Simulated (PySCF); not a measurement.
Gas-phase reaction: BCl₃ ⇌ B + 3 Cl

Method: PySCF energies (xtb for GFN2) plus ideal-gas RRHO corrections (1 bar). The comparison is the NASA 1993 polynomial table, which mixes measured and estimated data. † marks an energy on the PBE0/def2-TZVP geometry and frequencies; other levels use their own. 6-31G* has spherical d functions here. Open shells (unrestricted): B (multiplicity 2, electronic degeneracy 6), Cl (multiplicity 2, electronic degeneracy 6); the rest are closed-shell singlets. GFN2 has no spin-polarisation term. Spin-orbit splitting is ignored; it lowers the true energy and changes the entropy of B, Cl. The harmonic model lacks anharmonicity and excited electronic states, which grow with temperature; levels with a mode under 35 cm⁻¹ are left out.

```json
[
 {"level": "table", "ΔH°(298 K), kJ": "1326.8", "minus table": "-", "ΔG°(1800 K), kJ": "655.4"},
 {"level": "BLYP/def2-TZVP†", "ΔH°(298 K), kJ": "1300.1", "minus table": "-26.7", "ΔG°(1800 K), kJ": "619.6"},
 {"level": "GFN2-xTB", "ΔH°(298 K), kJ": "1486.8", "minus table": "160.0", "ΔG°(1800 K), kJ": "820.6"},
 {"level": "HF/6-31G*", "ΔH°(298 K), kJ": "1006.4", "minus table": "-320.4", "ΔG°(1800 K), kJ": "321.4"},
 {"level": "PBE/def2-TZVP†", "ΔH°(298 K), kJ": "1398.2", "minus table": "71.4", "ΔG°(1800 K), kJ": "717.7"},
 {"level": "PBE0/def2-QZVP†", "ΔH°(298 K), kJ": "1367.5", "minus table": "40.7", "ΔG°(1800 K), kJ": "687.0"},
 {"level": "PBE0/def2-SVP†", "ΔH°(298 K), kJ": "1395.8", "minus table": "69.0", "ΔG°(1800 K), kJ": "715.4"}
]
```
